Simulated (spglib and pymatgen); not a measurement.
Space group Pnma (No. 62); a = 7.0179 Å, b = 9.5982 Å, c = 6.5603 Å, α = β = γ = 90.00°

```
atom  site  symmetry       x       y       z
----  ----  --------  ------  ------  ------
Ca      4c       .m.  0.0893  0.2500  0.0281
Hf      4b        -1  0.0000  0.0000  0.5000
S       4c       .m.  0.0327  0.7500  0.3802
S       8d         1  0.3096  0.0612  0.3166
```

Decompose the zone-centre vibrations into irreducible representations and say which are IR or Raman active.

Point group mmm, 20 atoms in the primitive cell, 60 modes. Γ = 7Ag + 5B1g + 7B2g + 5B3g + 8Au + 10B1u + 8B2u + 10B3u. Acoustic: B1u + B2u + B3u. IR active: 9B1u + 7B2u + 9B3u. Raman active: 7Ag + 5B1g + 7B2g + 5B3g. Silent: 8Au. (Labels as in phonopy's character tables, standard setting.)

Coordinates from mp-1190098 of the Materials Project (computed, not measured). Worked out with spglib and pymatgen to 0.01 Å.
